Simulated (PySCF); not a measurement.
Input file for PySCF: R-B3LYP/3-21G on C3H5NO (SMILES N#CCCO).

```python
from pyscf import gto, scf, dft, mp
from pyscf.data.elements import chemcore

mol = gto.M(
    atom='''
    N     2.15971239    1.31432198    0.46262860
    C     1.47669326    0.42671295    0.20096312
    C     0.54194346   -0.64475796   -0.12036663
    C    -0.90898897   -0.20441657    0.13701363
    O    -1.29292212    0.88515114   -0.67366649
    H     0.78206190   -1.52338137    0.48361987
    H     0.66234532   -0.91388601   -1.17164365
    H    -1.04105353    0.01755732    1.20124360
    H    -1.57178152   -1.02928908   -0.12331258
    H    -0.80801019    1.67198756   -0.39647947
    ''',
    basis='3-21g',
    charge=0, spin=0, verbose=3, max_memory=1800)
mf = dft.RKS(mol, xc='b3lyp')
mf.conv_tol = 1e-8
mf.max_cycle = 100
mf.kernel()
if not mf.converged:
    mf = mf.newton().run(mf.mo_coeff, mf.mo_occ)
```

It printed:

```
converged SCF energy = -245.908497987655
```

The calculation finished and met its thresholds.

Cost: around 4 core-seconds (rough).
